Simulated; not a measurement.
A self-consistent single point of ZrPbO3 (Pm-3m, 5 atoms in the cell) with the unnamed code.

Method: HSE06, default PAW files made with PBE (plane waves; the unnamed code).

```xyz
5
Lattice="4.1504 0.0000 0.0000 0.0000 4.1504 0.0000 0.0000 0.0000 4.1504" Properties=species:S:1:pos:R:3 pbc="T T T"
Zr     0.0000     0.0000     0.0000
Pb     2.0752     2.0752     2.0752
O      2.0752     0.0000     0.0000
O      0.0000     2.0752     0.0000
O      0.0000     0.0000     2.0752
```

Reference input (self-consistent single point, DFT, HSE06, plane waves, default PAW files made with PBE): basis.ecutwfc = 420 eV; kpoints.mp_grid.grid = 4 4 4; hamiltonian.xc = hse06; hamiltonian.pseudopotentials = {kind: paw} (the program's default PAW files); scf.occupations.method = fixed. This run's input differs from it in these lines:

Input for the unnamed code:
```diff
@@ -13,3 +13,3 @@
 basis:
-  ecutwfc: 420.0
+  ecutwfc: 485.0
 kpoints:
```

The program printed (abridged):

```
   [... inner SCF lines left out ...]
SCF 1 stopped early in 3 iterations: F = -17797.237468 eV  dr2 = 5.60e-4
Functional: x = pbe(κ = 0.804, μ = 0.2195149727645171) + 0.25 (exact − pbe) at short range (hse, ω = 0.20786987370883472 Å⁻¹), c = pbe(β = 0.06672455060314922); HSE06 as pw.x's `hse` composes it (authors' and Libxc's form: `xc: wpbeh`)
Exchange kernel: α = 0.2500, screened, ω = 0.2079 Å⁻¹, Wigner–Seitz truncation, v(0) = 1037.8253 eV·Å³, q-mesh 4×4×4, nearest image of the exchange supercell L = 16.60 Å, pair-density grid 24×24×24, without the augmentation charges, whose exchange [...]
SCF 2 stopped early in 6 iterations: F = -17802.505745 eV  dr2 = 1.27e-5
hybrid outer 1: dexx = +2.455e-2 eV, tail = 5.54e-5 eV
Exchange kernel: α = 0.2500, screened, ω = 0.2079 Å⁻¹, Wigner–Seitz truncation, v(0) = 1037.8253 eV·Å³, q-mesh 4×4×4, nearest image of the exchange supercell L = 16.60 Å, pair-density grid 24×24×24, without the augmentation charges, whose exchange [...]
SCF 3 converged in 4 iterations: F = -17802.505459 eV  dr2 = 5.56e-9
hybrid outer 2: dexx = +8.508e-7 eV, tail = 2.12e-8 eV, Δε = 4.01e-3 eV (about 1.03e-4 eV left of the loop's levels)
the search or the solves at the SCF's close seem to have found levels that the self-consistency loop had missed (the run counts 1) …
hybrid SCF converged: 2 outer / 10 inner (+3 warm-up), last move |dexx| = 8.51e-7 eV, tail = 2.12e-8 eV
Stability not checked (fock_operator)
Free energy (F): -17802.505459 eV
Frozen-core exchange: fock
Internal energy: -17802.505459 eV  (E = F + TS)
E sigma→0 (E₀):  -17802.505459 eV
Fermi energy:    8.876602 eV
--- Forces (eV/Å), atoms counted from 1 ---
  atom   1  Zr    -0.00000000     0.00000000     0.00000000
   [... zero for the other atoms too ...]
--- Stress (GPa, compression-positive) ---
       -0.146063       0.000000       0.000000
        0.000000      -0.146063       0.000000
       -0.000000      -0.000000      -0.146063
  P = ⅓ Tr σ = -0.1461 GPa (-1.461 kbar)
  The stress holds the Pulay correction. Without it, at fixed plane waves, as pw.x and ABINIT print it: P = -0.1571 GPa
```

The run converged, with 13 iterations in all over 3 SCF loops. Against the reference run the free energy goes down by 2.3 meV/atom, the pressure hardly changes (-0.13 to -0.15 GPa) and the gap on the mesh stays at 3.483 eV.

The starting cell comes from a database of computed structures (which also holds hypothetical and non-ambient phases and stackings), without a prior relaxation at this level. Its lattice was rescaled by a random factor within 2.5 % of one. Spin-orbit coupling is off. The unnamed code's pressure includes its estimate of the finite-basis (Pulay) stress.

Cost on one core of a shared machine: roughly 80 s.
